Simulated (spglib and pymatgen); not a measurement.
Space group Pnma (No. 62); a = 6.8856 Å, b = 4.3279 Å, c = 7.1584 Å, α = β = γ = 90.00°

| atom | site | symmetry | x | y | z |
|---|---|---|---|---|---|
| Lu | 4c | .m. | 0.0108 | 0.7500 | 0.1927 |
| Ge | 4c | .m. | 0.2941 | 0.2500 | 0.1083 |
| Ru | 4c | .m. | 0.1564 | 0.2500 | 0.4390 |

Q: How many optical modes are there at Γ, of which symmetry, and which show in IR and Raman spectra?

A: Point group mmm, 12 atoms in the primitive cell, 36 modes. Γ = 6Ag + 3B1g + 6B2g + 3B3g + 3Au + 6B1u + 3B2u + 6B3u. Acoustic: B1u + B2u + B3u. IR active: 5B1u + 2B2u + 5B3u. Raman active: 6Ag + 3B1g + 6B2g + 3B3g. Silent: 3Au. (Labels as in phonopy's character tables, standard setting.)

Q: Can this crystal be polar, piezoelectric or chiral, and how many independent tensor components has it?

A: 
* **Point group**: mmm
* **Centre of inversion**: yes
* **Chiral (Sohncke) group**: no
* **Spontaneous polarisation**: forbidden
* **Dielectric tensor**: 3 independent; non-zero ε11, ε22, ε33
* **Piezoelectric tensor**: all zero
* **Elastic tensor**: 9 independent; non-zero C11, C12, C13, C22, C23, C33, C44, C55, C66

(Cartesian frame: a along x, b in the xy plane; Voigt indices.)

The structure is the DFT-relaxed one (GGA, GGA+U or r2SCAN) of Materials Project entry mp-22051. By spglib and pymatgen, symprec 0.01 Å.
